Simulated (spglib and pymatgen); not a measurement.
Simulated powder pattern, Co Kα, λ = 1.79026 Å (kinematic, ideal powder, no thermal factors, no anomalous dispersion; the 14 strongest lines at most, above 1 %, up to 2θ = 90°):

| 2θ (°) | I/Imax (%) |
|---|---|
| 26.49 | 100 |
| 26.84 | 97 |
| 29.73 | 73 |
| 33.10 | 28 |
| 42.08 | 13 |
| 43.01 | 12 |
| 45.08 | 43 |
| 50.62 | 29 |
| 51.23 | 28 |
| 54.55 | 11 |
| 55.22 | 11 |
| 55.32 | 11 |
| 55.41 | 11 |
| 71.95 | 9.0 |

Task: To which candidate does the pattern belong?
(A) K, Fm-3m (No. 225), a = b = c = 6.7838 Å, α = β = γ = 90.00°
(B) K, Cmce (No. 64), a = 12.5695 Å, b = 9.9738 Å, c = 9.7671 Å, α = β = γ = 90.00°
(C) K, Im-3m (No. 229), a = b = c = 5.3951 Å, α = β = γ = 90.00°

Result: B, K, Cmce (No. 64), a = 12.5695 Å, b = 9.9738 Å, c = 9.7671 Å, α = β = γ = 90.00°

Other candidates: K, DFT-relaxed, Materials Project mp-58; K, DFT-relaxed, Materials Project mp-10157.

Coordinates from mp-1184804 of the Materials Project (computed, not measured). (spglib and pymatgen; tolerance 0.01 Å.)
